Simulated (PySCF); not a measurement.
Gas-phase reaction: GeO2 + GeF4 → 2 GeF2 + 2 O

Energies from PySCF (xtb for GFN2), thermal terms from the rigid-rotor harmonic-oscillator model, ideal gas at 1 bar. † marks an energy on the PBE0/def2-TZVP geometry and frequencies; other levels use their own. 6-31G* has spherical d functions here. Open shells (unrestricted): O (multiplicity 3, electronic degeneracy 9); the rest are closed-shell singlets. GFN2 has no spin-polarisation term. Spin-orbit splitting is ignored; it lowers the true energy and changes the entropy of O. B3LYP is the form with VWN-RPA correlation. Ge: all electrons, no relativistic terms. GeO2: computed as isolated molecules; such fragments, hydroxides, amides, oligomers or adducts are transient or little studied in the gas. The harmonic model lacks anharmonicity and excited electronic states, which grow with temperature; levels with a mode under 35 cm⁻¹ are left out.

ΔH° and ΔS° at 298 K: B3LYP/6-31G* 623 kJ, 315 J/K; B3LYP/def2-TZVP† 659 kJ, 318 J/K; BLYP/def2-TZVP† 698 kJ, 318 J/K; GFN2-xTB 1147 kJ, 310 J/K.

Problem. With the heat capacities included, give log10 K (1 bar) at 600, 800, 1000, 2000, 2500 K from B3LYP/6-31G*, B3LYP/def2-TZVP†, BLYP/def2-TZVP†, GFN2-xTB.

Solution. 
```csv
T (K),B3LYP/6-31G*,B3LYP/def2-TZVP†,BLYP/def2-TZVP†,GFN2-xTB
600,-37.7,-40.7,-44.1,-83.7
800,-24.2,-26.4,-28.9,-58.7
1000,-16.1,-17.8,-19.8,-43.8
2000,0.0,-0.7,-1.8,-14.0
2500,3.2,2.6,1.8,-8.1
```
